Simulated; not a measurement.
Related cells compared by their density of states at the Fermi level.

Cell A: Re (hcp, P6₃/mmc), 36 atoms in the cell, the relaxed perfect crystal repeated, atoms not moved again; spin state with PBE: run without spin, k-point mesh 5×5×4 on the run's own vectors.

Cell B: Re (hcp, P6₃/mmc), 2 atoms in the cell, strained: lattice held at the given values; spin state with PBE: run without spin, k-point mesh 19×19×10 on the run's own vectors.
```xyz
2
Lattice="2.8206 0.0000 0.0000 -1.4103 2.4428 0.0000 0.0000 0.0000 4.4288" Properties=species:S:1:pos:R:3 pbc="T T T"
Re     0.0000     1.6285     1.1072
Re     1.4103     0.8143     3.3216
```

All numbers come from an electronic-structure code, plane waves with PAW, its PAW set soft_1, cutoff 420 eV, 500 eV for r2SCAN. The structures are at rest with PBE, within the held lattices; other levels are single points on them. Neutral cells; Fermi-Dirac smearing of at most 0.10 eV in the solids, energies taken to zero width. The lattices are those relaxed with PBE or held as stated, so at other levels the solids can be strained, which adds to the spread. Cells are local rest points, mostly with their start's symmetry. Spin-orbit coupling is left out. A dispersion term ran beside these levels; it doesn't touch the electrons. Both spins, broadened by a Gaussian of 0.2 eV on the run's mesh.

Question: Predict the density of states at the Fermi level (states/eV per atom) of each cell with r2SCAN.

Answer: 
```
cell  r2SCAN
----  ------
A       0.78
B       0.89
```

With r2SCAN the value of B exceeds that of A by 0.11 states/eV per atom.

Question: Does the picture change with the functional?

Answer: 
| system | PBE |
|---|---|
| A | 0.83 |
| B | 0.92 |

With PBE the value of B exceeds that of A by 0.09 states/eV per atom.
